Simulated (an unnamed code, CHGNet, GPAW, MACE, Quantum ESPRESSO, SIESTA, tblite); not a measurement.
# SIESTA on RbB5H5 (P2_1/c) (88 atoms): settings against a plane-wave reference

Aim: run RbB5H5 (P2_1/c) (88 atoms) in SIESTA and see how near its forces come to a plane-wave reference.

Calculated with SIESTA 5.4.2; the method is named at each step.

## (1) The structure

The cell holds 88 atoms: 8 Rb, 40 B and 40 H. Its edges and angles: a = 7.042 Å, b = 11.369 Å, c = 14.504 Å, α = 90.0°, β = 114.8°, γ = 90.0°. It derives from RbB5H5 (P2_1/c), repeated 1×1×1. RbB5H5, space group P2_1/c, structure from the Crystallography Open Database, 1 x 1 x 1 conventional cells; every coordinate displaced by a Gaussian of 0.02 Å; bonds to H set to neutron lengths (C-H 1.089, N-H 1.015, O-H 0.983, B-H 1.19 Å) where the listed ones are shorter. Then every atom was moved at random, 0.03 Å r.m.s. a Cartesian component (hydrogen 0.6 of that).

The yardstick, on the same geometry:

- method: Kohn-Sham DFT, PBE, SSSP efficiency 1.3.0 pseudopotentials, plane waves (Quantum ESPRESSO 7.5); sssp-pbe-1.3.0-efficiency, cutoffs 45/360 Ry, Γ point
- r.m.s. force component: 2.032 eV/Å
- longest force: 13.59 eV/Å
- pressure: 2.092 GPa
- gap (highest filled to lowest empty level): 3.181 eV
- time: 2.6 min on 2 MPI ranks of Arm Neoverse N1, shared host
- CPU time: 5.2 min

## (2) PBE, DZP, shift 0.01 Ry, mesh 300 Ry

Method: Kohn-Sham DFT, PBE, PseudoDojo 0.4.1 norm-conserving pseudopotentials (converted to PSML), numerical atomic orbitals (DZP), diagonalisation.

The .psml files are PseudoDojo norm-conserving potentials that we converted to this format, checked against plane waves on the same files for H, C, O, Si, Ge and Ca alone.

Input file input.fdf:

```
SystemLabel cell
NumberOfAtoms 88
NumberOfSpecies 3
%block ChemicalSpeciesLabel
  1 37 Rb
  2 5 B
  3 1 H
%endblock ChemicalSpeciesLabel
LatticeConstant 1.0 Ang
%block LatticeVectors
  7.04230 0.00000 0.00000
  0.00000 11.36880 0.00000
  -6.08516 0.00000 13.16563
%endblock LatticeVectors
PAO.BasisSize DZP
PAO.EnergyShift 0.01 Ry
XC.Functional GGA
XC.Authors PBE
MeshCutoff 300 Ry
%block kgrid_Monkhorst_Pack
  1 0 0 0.0
  0 1 0 0.0
  0 0 1 0.0
%endblock kgrid_Monkhorst_Pack
SolutionMethod diagon
OccupationFunction FD
ElectronicTemperature 580 K
SCF.Mixer.Method Pulay
SCF.Mixer.Weight 0.05
SCF.Mixer.History 8
SCF.Mix Hamiltonian
MaxSCFIterations 300
SCF.DM.Tolerance 1e-04
SCF.H.Tolerance 1.0e-3 eV
WriteForces T
Write.HirshfeldPop T
Write.VoronoiPop T
Write.DM F
Write.H F
XML.Write F
AtomicCoordinatesFormat Fractional
%block AtomicCoordinatesAndAtomicSpecies
  0.10220 0.03457 0.32998 1
  0.89833 0.53940 0.16875 1
  0.89461 0.96985 0.66790 1
  0.10908 0.46769 0.82858 1
  0.32123 0.86186 0.05674 1
  0.67651 0.36339 0.44172 1
  0.67658 0.13894 0.94461 1
  0.32387 0.63716 0.55617 1
  0.34423 0.08325 0.61440 2
  0.65887 0.58389 0.88652 2
  0.66451 0.91953 0.39089 2
  0.34349 0.42090 0.11179 2
  0.52363 0.20789 0.71973 2
  0.47345 0.70185 0.77941 2
  0.47985 0.79274 0.27761 2
  0.52708 0.29059 0.22594 2
  0.25502 0.15576 0.68811 2
  0.75730 0.65180 0.81909 2
  0.75601 0.84196 0.31483 2
  0.24403 0.34499 0.18734 2
  0.36710 0.18692 0.51782 2
  0.63325 0.68149 0.97925 2
  0.62905 0.81320 0.48483 2
  0.37335 0.31516 0.01770 2
  0.49905 0.30711 0.61997 2
  0.49548 0.80750 0.87977 2
  0.50574 0.68496 0.38139 2
  0.50071 0.19223 0.11787 2
  0.11708 0.16660 0.52982 2
  0.87172 0.67133 0.96746 2
  0.87783 0.82945 0.46428 2
  0.13195 0.32937 0.03594 2
  0.59607 0.15990 0.63211 2
  0.41651 0.65119 0.87443 2
  0.40553 0.84320 0.37116 2
  0.59466 0.34173 0.12802 2
  0.38903 0.31808 0.68920 2
  0.60650 0.81422 0.81011 2
  0.61007 0.68001 0.31542 2
  0.39513 0.18034 0.19234 2
  0.05807 0.26825 0.60019 2
  0.93599 0.76424 0.89852 2
  0.92165 0.72921 0.39266 2
  0.05735 0.22448 0.09559 2
  0.21252 0.32394 0.53703 2
  0.78131 0.82335 0.95664 2
  0.78502 0.67035 0.46185 2
  0.22196 0.18023 0.04015 2
  0.62590 0.17935 0.80928 3
  0.37678 0.67817 0.69026 3
  0.37855 0.81948 0.18932 3
  0.62880 0.32244 0.30854 3
  0.98080 0.10903 0.46825 3
  0.01447 0.61109 0.03257 3
  0.01228 0.89199 0.52866 3
  0.97581 0.38971 0.96739 3
[... 28 atom lines left out ...]
  0.90450 0.31002 0.59296 3
  0.09897 0.80911 0.90533 3
  0.09635 0.68980 0.40621 3
  0.90860 0.18658 0.09675 3
%endblock AtomicCoordinatesAndAtomicSpecies
```

Started as:

```sh
> OMP_NUM_THREADS=1 mpirun -np 2 siesta < input.fdf > output.txt
```

What it wrote:

```text
Version         : 5.4.2
reinit: System Name:
reinit: System Label: cell
initatom: Reading input for the pseudopotentials and atomic orbitals ----------
Species number:   1 Atomic number:   37 Label: Rb
Species number:   2 Atomic number:    5 Label: B
Species number:   3 Atomic number:    1 Label: H
Ground state valence configuration (from tables):   5s01  5p00  4d00  4f00
Ground state valence configuration (from tables):   2s02  2p01  3d00  4f00
Ground state valence configuration (from tables):   1s01  2p00  3d00  4f00
---- Processing specs for species: Rb
GGA--PBE XC_GGA_X_PBE--XC_GGA_C_PBE pb
Semicore shell(s) with  8 electrons included in the valence for Rb
---- Processing specs for species: B
GGA--PBE XC_GGA_X_PBE--XC_GGA_C_PBE pb
---- Processing specs for species: H
GGA--PBE XC_GGA_X_PBE--XC_GGA_C_PBE pb
Semicore shell(s): 4s 4p
Fallback to non-perturbative polarization scheme for Rb
Please see the manual if this is not desired in principle
B pseudopotential only contains V_ls up to l=1 -- lmxkb reset.
H pseudopotential only contains V_ls up to l=1 -- lmxkb reset.
Using PAO.SplitTailNorm
%block ChemicalSpeciesLabel
    1   37 Rb                      # Species index, atomic number, species label
    2    5 B                       # Species index, atomic number, species label
    3    1 H                       # Species index, atomic number, species label
%endblock ChemicalSpeciesLabel
%block PAO.Basis                 # Define Basis set
Rb                    4                    # Species label, number of l-shells
 n=4   0   1                         # n, l, Nzeta
   3.767
   1.000
 n=5   0   2                         # n, l, Nzeta
  10.297      7.969
   1.000      1.000
 n=4   1   1                         # n, l, Nzeta
   4.520
   1.000
 n=5   1   1                         # n, l, Nzeta
  10.297
   1.000
B                     2                    # Species label, number of l-shells
 n=2   0   2                         # n, l, Nzeta
   5.254      3.670
[...]
n=2   1   2 P   1                   # n, l, Nzeta, Polarization, NzetaPol
[...]
H                     1                    # Species label, number of l-shells
 n=1   0   2 P   1                   # n, l, Nzeta, Polarization, NzetaPol
   5.233      3.529
   1.000      1.000
%endblock PAO.Basis
coor:   Atomic-coordinates input format  =     Fractional
siesta: System type = bulk
initatomlists: Number of atoms, orbitals, and projectors:     88   792   664
siesta: ******************** Simulation parameters ****************************
Total number of electrons:   232.000000
Total ionic charge:   232.000000
 Kpoints in:            1 . Kpoints trimmed:            1
siesta: k-grid: Number of k-points = 1
siesta: k-points from Monkhorst-Pack grid
siesta: k-cutoff (effective) =     3.521 Ang
siesta: k-point supercell and displacements
siesta: k-grid:     1     0     0      0.000
siesta: k-grid:     0     1     0      0.000
siesta: k-grid:     0     0     1      0.000
                     ====================================
                        Single-point calculation
                     ====================================
outcell: Unit cell vectors (Ang):
        7.042300    0.000000    0.000000
        0.000000   11.368800    0.000000
       -6.085160    0.000000   13.165630
outcell: Cell vector modules (Ang)   :    7.042300   11.368800   14.503896
outcell: Cell angles (23,13,12) (deg):     90.0000    114.8064     90.0000
outcell: Cell volume (Ang**3)        :   1054.0733
Gamma-point calculation with interaction between periodic images
Gamma-point calculation with interaction between periodic images
Some features might not work optimally:
e.g. DM initialization from atomic data
Some features might not work optimally:
e.g. DM initialization from atomic data
new_DM -- step:     1
Initializing Density Matrix...
Attempting to read DM from file... Failed...
DM filled with atomic data:
InitMesh: MESH = 72 x 120 x 144 = 1244160
InitMesh: Mesh cutoff (required, used) =   300.000   307.918 Ry
stepf: Fermi-Dirac step function
        iscf     Eharris(eV)        E_KS(eV)     FreeEng(eV)     dDmax    Ef(eV) dHmax(eV)
   scf:    1    -9635.956611    -9696.048175    -9696.048175  1.950001 -6.304586  6.865323
   scf:    2    -9703.227579    -9699.708569    -9699.708569  0.016162 -6.554781  5.991345
   scf:    3    -9717.022096    -9712.471847    -9712.471847  0.124192 -4.536238  1.950456
[...]
scf:   13    -9713.965523    -9713.965515    -9713.965515  0.000224 -4.321337  0.001225
   scf:   14    -9713.965517    -9713.965516    -9713.965516  0.000029 -4.321071  0.000988
SCF Convergence by DM+H criterion
max |DM_out - DM_in|         :     0.0000288813
max |H_out - H_in|      (eV) :     0.0009879267
SCF cycle converged after 14 iterations
Using DM_out to compute the final energy and forces
siesta: E_KS(eV) =            -9713.9655
siesta: E_KS - E_eggbox =     -9713.9655
siesta: Atomic forces (eV/Ang):
     1   -0.787201    1.798615   -0.820142
     2    0.705814    1.571792    0.910669
     3    1.171181   -2.614155    0.895792
[...]
87   -1.003785    0.631842   -1.512951
    88   -1.375341   -0.367901    0.878657
----------------------------------------
   Tot    0.009639   -0.010033    0.017269
----------------------------------------
   Max   13.628337
   Res    2.247665    sqrt( Sum f_i^2 / 3N )
----------------------------------------
   Max   13.628337    constrained
Stress tensor Voigt[x,y,z,yz,xz,xy] (kbar):      -72.18      -49.35      -50.09       -3.10       34.68        2.99
(Free)E + p*V (eV/cell)    -9676.3307
Target enthalpy (eV/cell)    -9713.9655
siesta: Program's energy decomposition (eV):
siesta: Ebs     =     -3179.083137
siesta: Eions   =     13606.205839
siesta: Ena     =      3195.901543
siesta: Ekin    =      4358.150654
siesta: Enl     =      -256.035786
siesta: DEna    =      -177.219695
siesta: DUscf   =        28.808346
siesta: Ex      =     -2966.820798
siesta: Ec      =      -290.543943
siesta: Exc     =     -3257.364740
siesta: Eharris =     -9713.965517
siesta: Etot    =     -9713.965516
siesta: FreeEng =     -9713.965516
siesta: Final energy (eV):
siesta:  Band Struct. =   -3179.083137
siesta:       Kinetic =    4358.150654
siesta:       Hartree =    3040.701809
siesta:         Exch. =   -2966.820798
siesta:         Corr. =    -290.543943
siesta:   Exch.-corr. =   -3257.364740
siesta:  Ion-electron =  -10404.090552
siesta:       Ion-ion =   -3451.362687
siesta:         Total =   -9713.965516
siesta:         Fermi =      -4.321071
siesta: Stress tensor (static) (eV/Ang**3):
siesta:    -0.045052    0.001866    0.021647
siesta:     0.001866   -0.030800   -0.001935
siesta:     0.021647   -0.001935   -0.031261
siesta: Cell volume =       1054.073255 Ang**3
siesta: Pressure (static):
siesta:                Solid            Molecule  Units
siesta:           0.00038887          0.00063827  Ry/Bohr**3
siesta:           0.03570415          0.05860335  eV/Ang**3
siesta:          57.20435959         93.89292244  kBar
    Orbital volume contribution        =          52.823275 eV
    (Free)E + p_basis*V_orbitals       =       -9661.142241 eV
    (Free)Eharris+ p_basis*V_orbitals  =       -9661.142242 eV
Hirshfeld Atomic Populations:
Atom #   charge [q] valence [e]  Species
     1     0.515746    8.484254  Rb
     2     0.506224    8.493776  Rb
     3     0.516678    8.483322  Rb
[...]
9    -0.023008    3.023008  B
    10    -0.023702    3.023702  B
    11    -0.012389    3.012389  B
[...]
49    -0.091373    1.091373  H
    50    -0.095885    1.095885  H
    51    -0.098582    1.098582  H
[...]
--------------------
 Total     0.000006
Voronoi Atomic Populations:
Atom #   charge [q] valence [e]  Species
[...]
7     0.274563    8.725437  Rb
     8     0.270297    8.729703  Rb
[...]
47     0.022889    2.977111  B
    48    -0.007030    3.007030  B
[...]
87    -0.084143    1.084143  H
    88    -0.072977    1.072977  H
--------------------
 Total     0.000006
```

Hardware: 2 MPI ranks of Arm Neoverse N1, shared host.

Banners, paths, timers and routine set-up lines are dropped from the logs unmarked, and long logs keep their key lines alone; longer cuts are marked.

Against the reference:

| Item | Value |
| --- | --- |
| r.m.s. force component | 2.248 eV/Å |
| r.m.s. difference of force components | 322.8 meV/Å |
| longest difference of force vectors | 1474 meV/Å |
| force difference over r.m.s. force | 15.89 % |
| slope of forces against the reference's | 1.099 |
| correlation of force components | 0.9937 |
| gap (highest filled to lowest empty level) | 3.237 eV |
| gap difference | 0.0562 eV |
| pressure | 5.721 GPa |
| pressure difference | 3.628 GPa |

Length of the force difference by element (eV/Å):

```
element  atoms  mean  most
      B     40  0.50   1.5
      H     40  0.52  0.90
     Rb      8  0.28  0.39
```

Levels nearest the highest filled one (eV from it): -1.63, -1.57, -1.45, -1.37, -0.68, -0.58, -0.57, -0.36, -0.16, -0.15, -0.03, 0.00, 3.24, 3.31, 3.37, 3.43, 3.46, 3.55, 3.61, 3.74, 3.88, 4.34, 4.39, 4.59.

Local excerpt of 10 atoms (numbers count through the whole input) about Rb1, one of the 8 Rb atoms; x, y, z are measured from there.

```
atom      x      y      z  distance (Å)  Hirshfeld charge (e)     Fx     Fy  Fz (eV/Å)
 Rb1   0.00   0.00   0.00          0.00                  0.52  -0.79   1.80      -0.82
 H79   0.80  -1.82   0.47          2.05                 -0.09  -1.04  -0.81       0.36
 H59  -1.52  -1.65  -0.85          2.40                 -0.07   0.14   0.09      -1.12
 H61   1.18   1.67   1.37          2.46                 -0.08   0.63  -0.01      -0.53
 H53  -1.70   0.85   1.82          2.63                 -0.06  -0.48  -0.30      -0.41
 H68   2.33   0.77  -1.15          2.71                 -0.07   0.74   0.19      -0.26
 B35   1.89  -2.18   0.54          2.93                 -0.05   3.36  -1.67       1.07
 B21   0.72   1.73   2.47          3.10                 -0.02  -1.09   1.28       2.00
 B19  -2.35  -2.19  -0.20          3.22                 -0.01  -0.38  -2.40       2.56
 B29  -1.11   1.50   2.63          3.23                 -0.03   0.84   0.49       1.82
```

Forces lie 16 % from the reference's.

## (3) PBE, DZP, shift 0.01 Ry, mesh 100 Ry

Method: Kohn-Sham DFT, PBE, PseudoDojo 0.4.1 norm-conserving pseudopotentials (converted to PSML), numerical atomic orbitals (DZP), diagonalisation.

Edit input.fdf of step 2 so:

```diff
@@ -18,3 +18,3 @@
 XC.Authors PBE
-MeshCutoff 300 Ry
+MeshCutoff 100 Ry
 %block kgrid_Monkhorst_Pack
```

Started as:

```sh
> OMP_NUM_THREADS=1 siesta < input.fdf > output.txt
```

What it wrote:

```text
Version         : 5.4.2
reinit: System Name:
reinit: System Label: cell
initatom: Reading input for the pseudopotentials and atomic orbitals ----------
Species number:   1 Atomic number:   37 Label: Rb
Species number:   2 Atomic number:    5 Label: B
Species number:   3 Atomic number:    1 Label: H
Ground state valence configuration (from tables):   5s01  5p00  4d00  4f00
Ground state valence configuration (from tables):   2s02  2p01  3d00  4f00
Ground state valence configuration (from tables):   1s01  2p00  3d00  4f00
---- Processing specs for species: Rb
GGA--PBE XC_GGA_X_PBE--XC_GGA_C_PBE pb
Semicore shell(s) with  8 electrons included in the valence for Rb
---- Processing specs for species: B
GGA--PBE XC_GGA_X_PBE--XC_GGA_C_PBE pb
---- Processing specs for species: H
[... lines left out ...]
Total number of electrons:   232.000000
[... lines left out ...]
stepf: Fermi-Dirac step function
        iscf     Eharris(eV)        E_KS(eV)     FreeEng(eV)     dDmax    Ef(eV) dHmax(eV)
[... lines left out ...]
SCF Convergence by DM+H criterion
[... lines left out ...]
SCF cycle converged after 14 iterations
[... lines left out ...]
   Max   13.626181
[... lines left out ...]
   Max   13.626181    constrained
Stress tensor Voigt[x,y,z,yz,xz,xy] (kbar):      -72.17      -49.37      -49.92       -3.10       34.72        2.99
[... lines left out ...]
siesta: Etot    =     -9713.961478
siesta: FreeEng =     -9713.961478
siesta: Final energy (eV):
siesta:  Band Struct. =   -3179.095843
siesta:       Kinetic =    4358.171808
siesta:       Hartree =    3040.707838
siesta:         Exch. =   -2966.723319
siesta:         Corr. =    -290.647878
siesta:   Exch.-corr. =   -3257.371197
siesta:  Ion-electron =  -10404.121648
siesta:       Ion-ion =   -3451.348279
siesta:         Total =   -9713.961478
siesta:         Fermi =      -4.319988
siesta: Stress tensor (static) (eV/Ang**3):
siesta:    -0.045043    0.001866    0.021667
siesta:     0.001866   -0.030816   -0.001936
siesta:     0.021668   -0.001935   -0.031159
siesta: Cell volume =       1054.073255 Ang**3
siesta: Pressure (static):
siesta:                Solid            Molecule  Units
siesta:           0.00038852          0.00063777  Ry/Bohr**3
siesta:           0.03567259          0.05855721  eV/Ang**3
siesta:          57.15378452         93.81899896  kBar
    Orbital volume contribution        =          52.823275 eV
    (Free)E + p_basis*V_orbitals       =       -9661.138202 eV
    (Free)Eharris+ p_basis*V_orbitals  =       -9661.138203 eV
Hirshfeld Atomic Populations:
Atom #   charge [q] valence [e]  Species
     1     0.515802    8.484198  Rb
     2     0.506290    8.493710  Rb
     3     0.516766    8.483234  Rb
[...]
9    -0.023078    3.023078  B
    10    -0.023703    3.023703  B
    11    -0.012369    3.012369  B
[...]
49    -0.091463    1.091463  H
    50    -0.095993    1.095993  H
    51    -0.098730    1.098730  H
[...]
--------------------
 Total     0.000025
Voronoi Atomic Populations:
Atom #   charge [q] valence [e]  Species
[...]
7     0.274781    8.725219  Rb
     8     0.270662    8.729338  Rb
[...]
47     0.025803    2.974197  B
    48    -0.008622    3.008622  B
[...]
87    -0.085090    1.085090  H
    88    -0.073720    1.073720  H
--------------------
 Total     0.000018
```

Hardware: 1 thread.

Against the reference:

```
r.m.s. force component                           : 2.247 eV/Å
r.m.s. difference of force components            : 322.7 meV/Å
longest difference of force vectors              : 1473 meV/Å
force difference over r.m.s. force               : 15.88 %
slope of forces against the reference's          : 1.099
correlation of force components                  : 0.9937
gap (highest filled to lowest empty level) : 3.237 eV
gap difference                                   : 0.0562 eV
pressure                                         : 5.715 GPa
pressure difference                              : 3.623 GPa
energy less the same-level run's                 : 0.0459 meV/atom
r.m.s. force difference from the same-level run  : 6.316 meV/Å
```

This is a coarse setting, run to see what it loses.

Against the first run (16 %), the force difference from the reference is 16 %: the change moves forces by 6.3 meV/Å r.m.s., so most of the difference comes from elsewhere.

(Continued in part 2 of 2.)

[Also dropped from logs without a mark: logging warnings of Python, and SIESTA's first energy breakdown and zero terms.]

[Logs are printed without paths, hosts, clocks, repeated set-up lines and the standing remarks that a program may print on its own settings, such as how far it seeks lower states.]

[Hosts, paths, dates, database ids (printed as entryN), source tags and the programs' standing remarks are cut or masked in the printed files.]

[In the cut log the line «Semicore shell(s)» belongs to another species than the heading above it.]
